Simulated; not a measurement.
HCl5Si2, triplet, at the geometry of the source list (a higher spin typed on purpose: for a closed-shell molecule this is an excited state). Base run: CAM-B3LYP/def2-SV(P).

Here is a job for the program.
Input for the program:
```yaml
crystal:
  periodic: [false, false, false]
  atoms:
    - {symbol: Cl, position_ang: [1.65900000, -1.91840000, 0.81420000]}
    - {symbol: Si, position_ang: [1.17790000, -0.19910000, -0.10660000]}
    - {symbol: Cl, position_ang: [2.19790000, 1.30160000, 0.75540000]}
    - {symbol: Si, position_ang: [-1.12390000, 0.18820000, 0.00540000]}
    - {symbol: Cl, position_ang: [-1.83700000, 0.34190000, 1.89130000]}
    - {symbol: Cl, position_ang: [-1.58630000, 1.90450000, -0.96440000]}
    - {symbol: Cl, position_ang: [-2.12550000, -1.31730000, -0.90570000]}
    - {symbol: H, position_ang: [1.63790000, -0.30130000, -1.48950000]}
basis:
  gaussian:
    orbitals: def2-SV_P_.json
hamiltonian:
  xc: cam_b3lyp
magnetization: {spin_polarized: true, initial_magnetization: 2}
```
The basis file holds def2-SV(P) in the JSON format of the Basis Set Exchange.

Each row names what was changed in the base input (with any setting that the change needs).

```
change                                        E (Eh)  SCF-reference <S^2>  core-seconds (rough)
---------------------------------------  -----------  -------------------  --------------------
base                                     -2879.77737                2.004                    60
functional = wB97X                       -2879.70151                2.005                   100
functional = b3lyp                       -2879.81542                2.003                    60
functional = pbe; dispersion = d4        -2878.51510                2.002                    70
functional = pbe                         -2878.49793                2.002                    60
functional = SVWN5                       -2870.03137                2.001                    30
functional = hf                          -2875.05721                2.011                    60
functional = pbe0; dispersion = d3bjatm  -2878.74995                2.003                    50
functional = B2GP-PLYP                   -2878.37610                2.008                   200
functional = hse06                       -2878.68442                2.003                    60
functional = b3lyp5                      -2879.37648                2.003                    50
functional = revpbe                      -2879.18181                2.002                    60
functional = BHLYP                       -2879.70683                2.006                    60
```

Totals shift with the method and basis; they matter in differences.
